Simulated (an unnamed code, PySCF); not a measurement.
CH₄O₂Si, SMILES O=C(O)[SiH3]. Atoms are numbered in the order given.

```xyz
8

O      1.0255     1.2879     0.2149
C      0.5566     0.1876     0.0737
O      1.3178    -0.9274     0.0660
Si    -1.3163    -0.2091    -0.1587
H      2.2401    -0.6410     0.1909
H     -1.4941    -0.9335    -1.4466
H     -2.0576     1.0773    -0.1668
H     -1.7603    -1.0708     0.9707
```
Charge 0, spin multiplicity 1.

Geometry optimised at ωB97X-D3(BJ)/def2-SVP. The values are those of a single conformer.

Two levels are set side by side: PBE-D3(BJ)/def2-SVP (unnamed code) and ωB97X-D3(BJ)/def2-SVP (PySCF). Each level has its own optimised geometry; the coordinates shown are those of the second. Differences are taken from unrounded values.

```json
[
 {"quantity": "mean bond length (Å)", "ωB97X-D3(BJ)": "1.417", "PBE-D3(BJ)": "1.429", "PBE-D3(BJ) minus ωB97X-D3(BJ)": "0.012"},
 {"quantity": "bond O1–C2 (Å)", "ωB97X-D3(BJ)": "1.204", "PBE-D3(BJ)": "1.217", "PBE-D3(BJ) minus ωB97X-D3(BJ)": "0.012"},
 {"quantity": "bond C2–O3 (Å)", "ωB97X-D3(BJ)": "1.350", "PBE-D3(BJ)": "1.357", "PBE-D3(BJ) minus ωB97X-D3(BJ)": "0.007"},
 {"quantity": "bond C2–Si4 (Å)", "ωB97X-D3(BJ)": "1.928", "PBE-D3(BJ)": "1.938", "PBE-D3(BJ) minus ωB97X-D3(BJ)": "0.009"},
 {"quantity": "bond O3–H5 (Å)", "ωB97X-D3(BJ)": "0.974", "PBE-D3(BJ)": "0.988", "PBE-D3(BJ) minus ωB97X-D3(BJ)": "0.014"},
 {"quantity": "bond Si4–H6 (Å)", "ωB97X-D3(BJ)": "1.488", "PBE-D3(BJ)": "1.501", "PBE-D3(BJ) minus ωB97X-D3(BJ)": "0.013"},
 {"quantity": "bond Si4–H7 (Å)", "ωB97X-D3(BJ)": "1.485", "PBE-D3(BJ)": "1.500", "PBE-D3(BJ) minus ωB97X-D3(BJ)": "0.016"},
 {"quantity": "bond Si4–H8 (Å)", "ωB97X-D3(BJ)": "1.488", "PBE-D3(BJ)": "1.500", "PBE-D3(BJ) minus ωB97X-D3(BJ)": "0.012"}
]
```

Exact exchange shortens and stiffens bonds; PBE has none. Differences between two approximate levels are no errors against the true value.
